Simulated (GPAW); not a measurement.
# How 11 slabs and layers screen a field along the normal

A field along the normal induces a dipole p = αE. Dividing α by ε0 and the area gives a length. How does it compare with the thickness of the slab?

**Method.** GPAW 26.7.0, plane waves, PAW setups, PBE, a dipole layer in the vacuum; atoms fixed at places relaxed without an applied field with GPAW; α from a line through fields up to ±0.2 V/Å.

The runs side by side:

| slab | outer nuclei apart (Å) | α/(ε0 A) (Å) | difference (Å) | gap on the mesh |
| --- | --- | --- | --- | --- |
| 2H-MoOS monolayer | 2.79 | 4.30 | +1.51 | yes |
| 1T-CrSSe monolayer | 2.87 | 5.02 | +2.15 | no |
| RhI3 monolayer | 3.03 | 5.32 | +2.29 | yes |
| puckered SnTe monolayer | 3.16 | 5.88 | +2.72 | yes |
| 1T-SnSeTe monolayer | 3.41 | 5.76 | +2.35 | no |
| 1T-SrI2 monolayer | 3.58 | 4.92 | +1.34 | yes |
| 1T-SnI2 monolayer | 3.71 | 5.66 | +1.95 | yes |
| TiGe2As4 monolayer | 10.11 | 12.34 | +2.23 | no |
| Cu(110) | 10.20 | 13.05 | +2.85 | no |
| Cr(110) | 11.95 | 15.82 | +3.87 | no |
| Pb(100) | 17.49 | 20.93 | +3.44 | no |

**Answer.** The polarisable thickness runs from 4.30 to 20.93 Å. In the 6 slabs without a gap it exceeds the distance between the outer nuclei by 2.15 to 3.87 Å; for a full screen half of that is the mean height of the two image planes over the outer atoms. In the 5 gapped layers the excess is +1.34 to +2.72 Å. A dielectric of thickness t gives t(1 − 1/ε). By hand for Pb(100): a field of 0.1 V/Å induces ε0 × 0.1 V/Å × 20.93 Å = 11.57×10⁻³ e Å per Å² of area, and a potential step of 2.09 V.

What the numbers leave out: This is the electronic response alone; ions that move would add to it in polar layers. A slab counts as gapped where its nearest levels on the mesh lie over 0.4 eV apart, which misjudges narrow gaps and semimetals. Only 1 of the runs were spin-polarised; the others may miss a magnetic state. Spin-polarised runs started from parallel moments; another order may lie lower. Layers with unlike faces were relaxed with their cell in a fully periodic cell without the dipole layer, so their atoms felt a small spurious field.

Wall times in the study that this comes from, which may hold more runs than are used here (GPAW), on shared hosts:

| run | level | formula | atoms | k-mesh | cutoff | hardware | runs | wall time |
| --- | --- | --- | --- | --- | --- | --- | --- | --- |
| relaxation | PBE | MoSO; SrI2 | 3 | 9×9 to 12×12 | 600 eV | 1 thread of Intel Xeon Platinum 8259CL at 2.50GHz (Skylake/Cascade Lake) | 2 | 5 to 10 min each |
| whole script | PBE | MoSO; SrI2 | 3 | 9×9 to 12×12 | 400 eV to 500 eV | 1 thread of Intel Xeon Platinum 8259CL at 2.50GHz (Skylake/Cascade Lake) | 16 | 39 s to 2.4 min each |
| relaxation | PBE, spin-polarised | CrSeS | 3 | 12×12 | 600 eV | 1 thread of Arm Neoverse V1 | 1 | 18 min |
| whole script | PBE, spin-polarised | CrSeS | 3 | 12×12 | 400 eV | 1 thread of Arm Neoverse V1 | 8 | 52 s to 3.5 min each |
| relaxation | PBE | RhI3; TiGe2As4 | 7 to 8 | 6×6 to 9×9 | 600 eV | 1 thread of Arm Neoverse V1 | 2 | 32 to 35 min each |
| whole script | PBE | RhI3; TiGe2As4 | 7 to 8 | 6×6 to 9×9 | 400 eV | 1 thread of Arm Neoverse V1 | 16 | 93 s to 13 min each |
| relaxation | PBE | various | 3 to 8 | 6×6 to 13×13 | 400 eV to 600 eV | 1 thread of Arm Neoverse V2 | 4 | 9 to 87 min each |
| whole script | PBE | various | 3 to 8 | 6×6 to 13×13 | 400 eV | 1 thread of Arm Neoverse V2 | 32 | 23 s to 23 min each |
| relaxation | PBE | SnI2 | 3 | 9×9 | 600 eV | 1 thread of AMD EPYC 7R13 (Zen 3) | 1 | 10 min |
| whole script | PBE | SnI2 | 3 | 9×9 | 400 eV | 1 thread of AMD EPYC 7R13 (Zen 3) | 8 | 28 s to 1.9 min each |
| relaxation | PBE | Cu | 9 | 9×12 | 400 eV | 1 thread of Intel Xeon Platinum 8559C (Emerald Rapids) | 1 | 35 min |
| whole script | PBE | Cu | 9 | 9×12 | 400 eV | 1 thread of Intel Xeon Platinum 8559C (Emerald Rapids) | 8 | 6.5 to 39 min each |
